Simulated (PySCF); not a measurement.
Gas-phase reaction: 3 BH2 + N + 2 NH3 → 3 H2BNH2

Method: PySCF energies plus ideal-gas RRHO corrections (1 bar). S°(298 K) at PBE0/def2-TZVP differs from the NASA 1993 table for BH2 (+14 J/mol/K); whether the harmonic model or the table's entry is off was not settled. † marks an energy on the PBE0/def2-TZVP geometry and frequencies; other levels use their own. MP2 and CCSD(T) freeze the core. 6-31G* has spherical d functions here. Open shells (unrestricted): BH2 (multiplicity 2), N (multiplicity 4); the rest are closed-shell singlets. B3LYP is the form with VWN-RPA correlation. H2BNH2: computed as isolated molecules; such fragments, hydroxides, amides, oligomers or adducts are transient or little studied in the gas. MP2 isn't extrapolated to the basis-set limit; its ΔH°(298 K) is -1593.5 kJ in def2-SVP and -1595.4 kJ in def2-TZVPP. CCSD(T) isn't extrapolated to the basis-set limit; its ΔH°(298 K) is -1564.8 kJ in def2-SVP and -1557.3 kJ in def2-TZVPP. The harmonic model lacks anharmonicity and excited electronic states, which grow with temperature; levels with a mode under 35 cm⁻¹ are left out.

ΔH° and ΔS° at 298 K: B3LYP/6-31G* -1607 kJ, -435 J/K; BLYP/def2-TZVP† -1600 kJ, -436 J/K; CCSD(T)/def2-TZVPP† -1557 kJ, -436 J/K; HF/6-31G* -1156 kJ, -436 J/K; HF/def2-TZVP† -1153 kJ, -436 J/K; MP2/def2-SVP† -1593 kJ, -436 J/K.

Task: With the heat capacities included, give log10 K (1 bar) at 500, 1200, 1400, 1600, 2000 K from B3LYP/6-31G*, BLYP/def2-TZVP†, CCSD(T)/def2-TZVPP†, HF/6-31G*, HF/def2-TZVP†, MP2/def2-SVP†.

Result: 
| T (K) | B3LYP/6-31G* | BLYP/def2-TZVP† | CCSD(T)/def2-TZVPP† | HF/6-31G* | HF/def2-TZVP† | MP2/def2-SVP† |
|---|---|---|---|---|---|---|
| 500 | 144.9 | 144.2 | 139.7 | 97.7 | 97.4 | 143.5 |
| 1200 | 46.7 | 46.3 | 44.4 | 26.8 | 26.8 | 46.0 |
| 1400 | 36.7 | 36.3 | 34.7 | 19.7 | 19.6 | 36.1 |
| 1600 | 29.2 | 28.9 | 27.5 | 14.3 | 14.3 | 28.7 |
| 2000 | 18.9 | 18.6 | 17.5 | 6.9 | 6.9 | 18.4 |
